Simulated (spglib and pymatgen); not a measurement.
# CeBrO structure problem

Space group P4/nmm, origin choice 1 (No. 129); a = b = 4.0453 Å, c = 8.0009 Å, α = β = γ = 90.00°

```
atom  site  symmetry       x       y       z
----  ----  --------  ------  ------  ------
Ce      2c       4mm  0.0000  0.5000  0.1521
Br      2c       4mm  0.5000  0.0000  0.3467
O       2a      -4m2  0.0000  0.0000  0.0000
```

List the strongest reflections for Fe Kα radiation (λ = 1.93735 Å).

Simulated powder pattern, Fe Kα, λ = 1.93735 Å (kinematic, ideal powder, no thermal factors, no anomalous dispersion; the 30 strongest lines at most, above 1 %, up to 2θ = 90°):

| 2θ (°) | I/Imax (%) | hkl |
|---|---|---|
| 13.91 | 18 | (001) |
| 28.03 | 4.6 | (002) |
| 31.13 | 8.4 | (101) |
| 39.59 | 49 | (110) |
| 39.82 | 100 | (102) |
| 49.20 | 11 | (112) |
| 57.23 | 23 | (200) |
| 57.93 | 4.8 | (004) |
| 59.20 | 1.7 | (201) |
| 59.55 | 3.5 | (113) |
| 64.91 | 2.1 | (202) |
| 65.40 | 11 | (104) |
| 66.59 | 2.2 | (211) |
| 71.98 | 37 | (212) |
| 72.45 | 14 | (114) |
| 81.23 | 1.0 | (105) |
| 85.26 | 7.9 | (220) |
| 85.86 | 7.0 | (204) |

Structure: Materials Project mp-754112, relaxed with DFT. (spglib and pymatgen; tolerance 0.01 Å.)
